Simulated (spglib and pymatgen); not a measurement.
Space group I23 (No. 197); a = b = c = 10.240 Å, α = β = γ = 90.00°

```csv
atom,site,symmetry,x,y,z
Ga,2a,23.,0.0000,0.0000,0.0000
Bi,24f,1,0.0109,0.1756,0.3163
O,24f,1,0.1311,0.2510,0.4879
O,8c,.3.,0.3932,0.3932,0.3932
O,8c,.3.,0.1919,0.1919,0.1919
```

Primitive lattice vectors (Å):
```
-5.1202   5.1202   5.1202
 5.1202  -5.1202   5.1202
 5.1202   5.1202  -5.1202
```

### Question
Give the reciprocal lattice vectors (with 2π) and the volume of the Brillouin zone.

### Answer
rows in 1/Å:
```
0.0000  0.6136  0.6136
0.6136  0.0000  0.6136
0.6136  0.6136  0.0000
```

Zone volume 0.4620 Å⁻³.

### Question
Reduce the Γ-centred 3×3×3 Monkhorst–Pack mesh by symmetry and time reversal: how many points are left?

### Answer
4 of 27.

### Question
Give a standard band path and its points in this reciprocal basis.

### Answer
Several could match; the one computed here: the path of Hinuma et al. (seekpath, lattice type cI1): Γ–H, H–N, N–Γ, Γ–P, P–H, P–N.

```tsv
point	k1	k2	k3
Γ	0.0000	0.0000	0.0000
H	0.5000	-0.5000	0.5000
N	0.0000	0.0000	0.5000
P	0.2500	0.2500	0.2500
```

The structure is the DFT-relaxed one (GGA, GGA+U or r2SCAN) of Materials Project entry mp-28632. (spglib and pymatgen; tolerance 0.01 Å.)
